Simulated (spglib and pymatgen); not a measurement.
**KDy(CO₃)₂: a form to analyse**

```cif
data_C8Dy4K4O24
_chemical_formula_sum 'K4 Dy4 C8 O24'
_space_group_name_H-M_alt 'C2/c'
_space_group_IT_number 15
_space_group_name_Hall '-C 2yc'
_cell_length_a 8.49696
_cell_length_b 9.63251
_cell_length_c 7.06981
_cell_angle_alpha 90.000
_cell_angle_beta 110.453
_cell_angle_gamma 90.000
loop_
_atom_site_label
_atom_site_type_symbol
_atom_site_symmetry_multiplicity
_atom_site_Wyckoff_symbol
_atom_site_fract_x
_atom_site_fract_y
_atom_site_fract_z
_atom_site_occupancy
K1 K 4 e 0.00000 0.11939 0.25000 1
Dy1 Dy 4 e 0.00000 0.59242 0.25000 1
C1 C 8 f 0.22974 0.37361 0.24879 1
O1 O 8 f 0.32418 0.26791 0.26593 1
O2 O 8 f 0.23259 0.02486 0.62301 1
O3 O 8 f 0.08287 0.38304 0.10111 1
```

Problem. Which lines does a powder of this crystal give with Ag Kα radiation (λ = 0.560885 Å)?

Solution. Simulated powder pattern, Ag Kα, λ = 0.560885 Å (kinematic, ideal powder, no thermal factors, no anomalous dispersion; the 30 strongest lines at most, above 1 %, up to 2θ = 30°):

```json
[
 {"2θ (°)": "5.24", "d (Å)": "6.137", "I/Imax (%)": "100", "hkl": "(110)"},
 {"2θ (°)": "6.11", "d (Å)": "5.264", "I/Imax (%)": "19", "hkl": "(-1 1 1)"},
 {"2θ (°)": "6.68", "d (Å)": "4.816", "I/Imax (%)": "9.4", "hkl": "(020)"},
 {"2θ (°)": "8.05", "d (Å)": "3.997", "I/Imax (%)": "8.6", "hkl": "(111)"},
 {"2θ (°)": "8.08", "d (Å)": "3.981", "I/Imax (%)": "25", "hkl": "(200)"},
 {"2θ (°)": "8.26", "d (Å)": "3.895", "I/Imax (%)": "39", "hkl": "(021)"},
 {"2θ (°)": "9.72", "d (Å)": "3.312", "I/Imax (%)": "75", "hkl": "(002)+(-1 1 2)"},
 {"2θ (°)": "10.24", "d (Å)": "3.143", "I/Imax (%)": "9.2", "hkl": "(-2 0 2)"},
 {"2θ (°)": "10.30", "d (Å)": "3.123", "I/Imax (%)": "82", "hkl": "(-2 2 1)"},
 {"2θ (°)": "11.26", "d (Å)": "2.859", "I/Imax (%)": "12", "hkl": "(-1 3 1)"},
 {"2θ (°)": "12.42", "d (Å)": "2.592", "I/Imax (%)": "8.3", "hkl": "(131)"},
 {"2θ (°)": "12.59", "d (Å)": "2.558", "I/Imax (%)": "11", "hkl": "(310)"},
 {"2θ (°)": "12.70", "d (Å)": "2.536", "I/Imax (%)": "29", "hkl": "(221)"},
 {"2θ (°)": "13.38", "d (Å)": "2.408", "I/Imax (%)": "8.0", "hkl": "(040)"},
 {"2θ (°)": "14.24", "d (Å)": "2.263", "I/Imax (%)": "9.3", "hkl": "(041)"},
 {"2θ (°)": "14.67", "d (Å)": "2.196", "I/Imax (%)": "11", "hkl": "(202)"},
 {"2θ (°)": "15.19", "d (Å)": "2.122", "I/Imax (%)": "19", "hkl": "(-3 3 1)"},
 {"2θ (°)": "15.52", "d (Å)": "2.077", "I/Imax (%)": "35", "hkl": "(-2 2 3)+(-2 4 1)"},
 {"2θ (°)": "15.65", "d (Å)": "2.060", "I/Imax (%)": "17", "hkl": "(240)"},
 {"2θ (°)": "15.71", "d (Å)": "2.052", "I/Imax (%)": "10", "hkl": "(-4 0 2)"},
 {"2θ (°)": "16.06", "d (Å)": "2.007", "I/Imax (%)": "18", "hkl": "(023)"},
 {"2θ (°)": "16.20", "d (Å)": "1.990", "I/Imax (%)": "11", "hkl": "(400)"},
 {"2θ (°)": "16.61", "d (Å)": "1.941", "I/Imax (%)": "16", "hkl": "(-4 2 1)"},
 {"2θ (°)": "17.01", "d (Å)": "1.896", "I/Imax (%)": "7.4", "hkl": "(-1 3 3)"},
 {"2θ (°)": "17.23", "d (Å)": "1.872", "I/Imax (%)": "9.6", "hkl": "(150)"},
 {"2θ (°)": "18.39", "d (Å)": "1.755", "I/Imax (%)": "9.9", "hkl": "(-3 3 3)"},
 {"2θ (°)": "18.87", "d (Å)": "1.711", "I/Imax (%)": "8.4", "hkl": "(-4 2 3)"},
 {"2θ (°)": "19.50", "d (Å)": "1.656", "I/Imax (%)": "8.4", "hkl": "(004)+(-2 2 4)"},
 {"2θ (°)": "20.20", "d (Å)": "1.600", "I/Imax (%)": "9.7", "hkl": "(223)"},
 {"2θ (°)": "24.61", "d (Å)": "1.316", "I/Imax (%)": "8.8", "hkl": "(-4 4 4)+(-6 2 3)"}
]
```

The structure is the DFT-relaxed one (GGA, GGA+U or r2SCAN) of Materials Project entry mp-9807. Analysis: spglib and pymatgen, 0.01 Å.
